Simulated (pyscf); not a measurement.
# H₃C–O–SiH₂–OH (SMILES CO[SiH2]O), singlet

Gas-phase minimum from PySCF at ωB97X-D3(BJ)/def2-SVP, one conformer. 

```
O
C 1 1.4063
H 2 1.1011 1 108.87
H 2 1.1056 3 108.00 1 -121.39
H 2 1.1067 3 108.12 4 -116.75
Si 1 1.6602 2 124.69 3 168.56
O 6 1.6544 1 108.65 2 -167.31
H 7 0.9627 6 116.79 1 54.95
H 6 1.4853 7 105.87 8 175.68
H 6 1.4964 9 110.38 7 -121.81
```
Charge 0, spin multiplicity 1.

Properties at ωB97X-D3(BJ)/def2-SVP:

- Harmonic wavenumbers, unscaled: 45, 107, 172, 228, 353, 667, 742, 775, 845, 919, 982, 1000, 1178, 1189, 1236, 1485, 1490, 1492, 2226, 2289, 3024, 3101, 3150, 3935 cm⁻¹
- Zero-point energy: 46.6 kcal/mol
- Rotational symmetry number: 1
- Entropy of this conformer at 298 K and 1 atm, rigid rotor and harmonic oscillator, modes under 100 cm⁻¹ raised to 100: 325.1 J/(mol K)
- Dipole moment: 1.86 D

Single-point totals, which compare only within one level (frozen core for MP2 and CC):

```json
[
 {"level": "ωB97X-D3(BJ)/def2-TZVP", "total energy (hartree)": "-481.89875"},
 {"level": "PBE/def2-TZVP", "total energy (hartree)": "-481.44940"},
 {"level": "r²SCAN/def2-TZVP", "total energy (hartree)": "-481.69685"},
 {"level": "B3LYP-D3(BJ)/def2-TZVP", "total energy (hartree)": "-481.86309"},
 {"level": "PBE0-D3(BJ)/def2-TZVP", "total energy (hartree)": "-481.49233"},
 {"level": "M06-2X/def2-TZVP", "total energy (hartree)": "-481.72582"},
 {"level": "ωB97M-D3(BJ)/def2-TZVP", "total energy (hartree)": "-481.90746"},
 {"level": "HF/def2-TZVPP", "total energy (hartree)": "-480.20092"},
 {"level": "MP2/def2-TZVPP", "total energy (hartree)": "-480.97935"},
 {"level": "CCSD/def2-TZVPP", "total energy (hartree)": "-481.01127"},
 {"level": "CCSD(T)/def2-TZVPP", "total energy (hartree)": "-481.03930"}
]
```

The lowest mode is so soft that the shape along it may change with the basis. Soft torsions are taken as harmonic, which can shift the entropy by several J/(mol K). The CCSD(T) − MP2 part came from the unnamed code, without density fitting, on the same reference.
